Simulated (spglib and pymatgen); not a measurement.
Space group P4/nmm, origin choice 1 (No. 129); a = b = 4.4439 Å, c = 10.1065 Å, α = β = γ = 90.00°

```tsv
atom	site	symmetry	x	y	z
La	2c	4mm	0.0000	0.5000	0.2536
Ge	2b	-4m2	0.5000	0.5000	0.5000
Ge	2c	4mm	0.5000	0.0000	0.1314
Pt	2a	-4m2	0.0000	0.0000	0.0000
Pt	2c	4mm	0.5000	0.0000	0.3777
```

**Question.** What layers does a cut along (101) meet, and what is the surface unit cell?

**Answer.** Surface mesh 4.444 Å × 11.040 Å, angle 90.0°, area 49.06 Å². The stacking repeats (up to a lateral shift) every 4.068 Å. Layers (atoms within 0.1 Å grouped), per mesh:

| layer | height (Å) | atoms | gap to next (Å) |
|---|---|---|---|
| 1 | 0.00 | Ge Pt | 0.52 |
| 2 | 0.52 | Pt Ge | 1.00 |
| 3 | 1.52 | Ge Pt | 0.52 |
| 4 | 2.03 | Pt Ge | 1.02 |
| 5 | 3.05 | La2 | 1.02 |

Structure: Materials Project mp-1080546, relaxed with DFT. Analysis: spglib and pymatgen, 0.01 Å.
